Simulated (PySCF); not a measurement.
Gas-phase reaction: C3H6 (cyclic) = 3 CH2

Computed with PySCF and rigid-rotor harmonic-oscillator thermochemistry at 1 bar. Table values come from the NASA 1993 polynomials. † marks an energy on the PBE0/def2-TZVP geometry and frequencies. CCSD(T) freezes the core. Open shells (unrestricted): CH2 (multiplicity 3); the rest are closed-shell singlets. CCSD(T) isn't extrapolated to the basis-set limit. The table's entry may be an old estimate for CH2 (not checked at source).

PBE0/def2-SVP† gives ΔH°(298 K) = 1124.6 kJ.

Problem. What does CCSD(T)/def2-TZVPP† give, and where does the table lie?

Solution. CCSD(T)/def2-TZVPP†: 1088.1 kJ. Table: 1113.1 kJ.
